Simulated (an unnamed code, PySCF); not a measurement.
Gas-phase reaction (SMILES): CO[Si](F)(F)F [trifluoro(methoxy)silane] + Cl (HCl) → F[Si](F)(F)Cl + CO (CH4O); hydrogen chloride cleaves one Si-O bond, a model of a ligand-exchange step.

Structures are relaxed separately at B3LYP-D3(BJ)/def2-TZVP in the unnamed code, one conformer each, not searched for the lowest. Cores are frozen in the correlated levels unless marked. Spin-orbit coupling is left out. Non-relativistic. CBS(X,Y): correlation extrapolated as X^-3; Hartree-Fock from the larger set. The bracket is a focal-point correction in the basis named. Thermal terms are rigid-rotor harmonic-oscillator values from B3LYP-D3(BJ) frequencies (unnamed code or PySCF) at 298.15 K and 1 atm. 1 Eh = 627.5095 kcal/mol.

| species | E, RI-MP2/CBS(cc-pV(T+d)Z,cc-pV(Q+d)Z)+[CCSD(T)-MP2]/cc-pV(T+d)Z (unnamed code) (Eh) | E, wB97X-V/def2-TZVPD (unnamed code) (Eh) | H - E (Eh) |
|---|---|---|---|
| CO[Si](F)(F)F | -703.73236 | -704.42528 | 0.06042 |
| Cl (HCl) | -460.37804 | -460.74931 | 0.01000 |
| F[Si](F)(F)Cl | -1048.48637 | -1049.43339 | 0.01742 |
| CO (CH4O) | -115.61425 | -115.73216 | 0.05533 |

Task: Work out ΔE and ΔH at 298.15 K at the first level, then ΔH at the second.

Result: 
1. ΔE = [(-1048.48637) + (-115.61425)] - [(-703.73236) + (-460.37804)] = 0.00978 Eh = 6.1 kcal/mol at RI-MP2/CBS(cc-pV(T+d)Z,cc-pV(Q+d)Z)+[CCSD(T)-MP2]/cc-pV(T+d)Z.
2. The terms H - E add up to 0.00233 Eh, so ΔH = (0.00978 + (0.00233))×627.5095 = 7.6 kcal/mol.
3. At wB97X-V/def2-TZVPD the same steps give ΔE = 5.7 and ΔH = 7.1 kcal/mol, a shift of -0.5 from the first level.
4. These values are not checked against measurement here, since the tables used lack a sound gas-phase enthalpy of formation for at least one species.
